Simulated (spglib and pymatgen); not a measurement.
```cif
data_Sm20Tl12
_chemical_formula_sum 'Sm20 Tl12'
_space_group_name_H-M_alt 'I4/mcm'
_space_group_IT_number 140
_space_group_name_Hall '-I 4 2c'
_cell_length_a 12.45923
_cell_length_b 12.45923
_cell_length_c 6.29832
_cell_angle_alpha 90.000
_cell_angle_beta 90.000
_cell_angle_gamma 90.000
loop_
_atom_site_label
_atom_site_type_symbol
_atom_site_symmetry_multiplicity
_atom_site_Wyckoff_symbol
_atom_site_fract_x
_atom_site_fract_y
_atom_site_fract_z
_atom_site_occupancy
Sm1 Sm 16 k 0.08457 0.21819 0.00000 1
Sm2 Sm 4 b 0.00000 0.50000 0.25000 1
Tl1 Tl 8 h 0.33935 0.16065 0.00000 1
Tl2 Tl 4 a 0.00000 0.00000 0.25000 1
```

Task: What layers does a cut along (110) meet, and what is the surface unit cell?

Result: Surface mesh 6.298 Å × 9.356 Å, angle 109.7°, area 55.49 Å². The stacking repeats (up to a lateral shift) every 8.810 Å. Layers (atoms within 0.1 Å grouped), per mesh:

```tsv
layer	height (Å)	atoms	gap to next (Å)
1	0.00	Sm2 Tl2	1.74
2	1.74	Sm2	1.09
3	2.83	Tl	0.40
4	3.23	Sm2	1.18
5	4.41	Tl2	1.18
6	5.58	Sm2	0.40
7	5.98	Tl	1.09
8	7.07	Sm2	1.74
```

Coordinates from mp-1188446 of the Materials Project (computed, not measured). Analysis: spglib and pymatgen, 0.01 Å.
